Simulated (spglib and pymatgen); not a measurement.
Input:

```cif
data_H6As2Cs4O16Se2
_chemical_formula_sum 'Cs4 H6 As2 Se2 O16'
_space_group_name_H-M_alt 'P 1'
_space_group_IT_number 1
_cell_length_a 8.16281
_cell_length_b 8.19730
_cell_length_c 8.22818
_cell_angle_alpha 87.670
_cell_angle_beta 89.436
_cell_angle_gamma 78.457
loop_
_space_group_symop_operation_xyz
  'x, y, z'
loop_
_atom_site_label
_atom_site_type_symbol
_atom_site_fract_x
_atom_site_fract_y
_atom_site_fract_z
_atom_site_occupancy
Cs1 Cs 0.11800 0.76800 0.83220 1
Cs2 Cs 0.88200 0.23200 0.16780 1
Cs3 Cs 0.60790 0.27630 0.66660 1
Cs4 Cs 0.39210 0.72370 0.33340 1
H1 H 0.50000 0.00000 0.00000 1
H2 H 0.00000 0.50000 0.50000 1
H3 H 0.76360 0.62070 0.04210 1
H4 H 0.23640 0.37930 0.95790 1
H5 H 0.27170 0.12540 0.39600 1
H6 H 0.72830 0.87460 0.60400 1
As1 As 0.60240 0.74970 0.82330 1
As2 As 0.39760 0.25030 0.17670 1
Se1 Se 0.11290 0.24710 0.67450 1
Se2 Se 0.88710 0.75290 0.32550 1
O1 O 0.49640 0.65880 0.69430 1
O2 O 0.50360 0.34120 0.30570 1
O3 O 0.99400 0.16440 0.80520 1
O4 O 0.00600 0.83560 0.19480 1
O5 O 0.75540 0.59460 0.92350 1
O6 O 0.24460 0.40540 0.07650 1
O7 O 0.24990 0.09740 0.58450 1
O8 O 0.75010 0.90260 0.41550 1
O9 O 0.48390 0.85960 0.97180 1
O10 O 0.51610 0.14040 0.02820 1
O11 O 0.98470 0.35610 0.52460 1
O12 O 0.01530 0.64390 0.47540 1
O13 O 0.72230 0.88360 0.72830 1
O14 O 0.27770 0.11640 0.27170 1
O15 O 0.21420 0.37990 0.75960 1
O16 O 0.78580 0.62010 0.24040 1
```

Task: Reduce this cell to its standard setting and name the space group.

Result: Triclinic, point group -1, Pearson symbol aP30; the primitive cell holds 30 atoms. Sites, in one of the equivalent choices of origin:

Space group P-1 (No. 2); a = 8.163 Å, b = 8.197 Å, c = 8.228 Å, α = 87.67°, β = 89.44°, γ = 78.46°

| atom | site | symmetry | x | y | z |
|---|---|---|---|---|---|
| Cs | 2i | 1 | 0.8820 | 0.2320 | 0.1678 |
| Cs | 2i | 1 | 0.3921 | 0.7237 | 0.3334 |
| H | 1d | -1 | 0.5000 | 0.0000 | 0.0000 |
| H | 1g | -1 | 0.0000 | 0.5000 | 0.5000 |
| H | 2i | 1 | 0.7636 | 0.6207 | 0.0421 |
| H | 2i | 1 | 0.2717 | 0.1254 | 0.3960 |
| As | 2i | 1 | 0.3976 | 0.2503 | 0.1767 |
| Se | 2i | 1 | 0.1129 | 0.2471 | 0.6745 |
| O | 2i | 1 | 0.5036 | 0.3412 | 0.3057 |
| O | 2i | 1 | 0.0060 | 0.8356 | 0.1948 |
| O | 2i | 1 | 0.2446 | 0.4054 | 0.0765 |
| O | 2i | 1 | 0.2499 | 0.0974 | 0.5845 |
| O | 2i | 1 | 0.5161 | 0.1404 | 0.0282 |
| O | 2i | 1 | 0.0153 | 0.6439 | 0.4754 |
| O | 2i | 1 | 0.2777 | 0.1164 | 0.2717 |
| O | 2i | 1 | 0.2142 | 0.3799 | 0.7596 |

Coordinates from mp-1226376 of the Materials Project (computed, not measured). By spglib and pymatgen, symprec 0.01 Å.
